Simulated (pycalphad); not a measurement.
Computed with pycalphad from the COST 507 light-alloy database (1999), at 1 atm. The database dates from 1999; later assessments differ in places, in temperatures and in the compounds included. Amounts are mole fractions of atoms.

### Question
Give the equilibrium state of Y-68.6Cu (at.%) at 720 K.

### Answer
CU2Y_R, fraction 0.826, with 66.7 Cu at.%; CU7Y2, fraction 0.174, with 77.8 Cu at.%.

### Question
Give the equilibrium state of Y-68.6Cu (at.%) at 1160 K.

### Answer
LIQUID, fraction 0.824, with 69.0 Cu at.%; CU2Y_H, fraction 0.176, with 66.7 Cu at.%.

Database names, with the compositions (at.%) that they take in these runs: CU2Y_H: Cu 67 Y 33; CU2Y_R: Cu 67 Y 33; CU7Y2: Cu 78 Y 22.
